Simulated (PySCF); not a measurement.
A structure optimised at PBE0-D3(BJ)/def2-SVP, used in a PySCF frequency run:

```xyz
10

C     -0.6984     2.2477     0.0000
C     -0.3788     0.9585     0.0000
O     -1.2385    -0.1446     0.0000
B     -0.2170    -1.0850     0.0000
O     -0.3787    -2.4073     0.0000
C      0.8801     0.1271     0.0000
O      2.0476     0.3962     0.0000
H      0.1103     2.9800     0.0000
H     -1.7358     2.5872     0.0000
H      0.4503    -2.8964     0.0000
```

Write its SMILES, formula and point group.

C=C1OB(O)C1=O, C3H3BO3, Cs

What are its rotational constants (standard atomic weights)?

4.4255, 2.4704, 1.5854 GHz
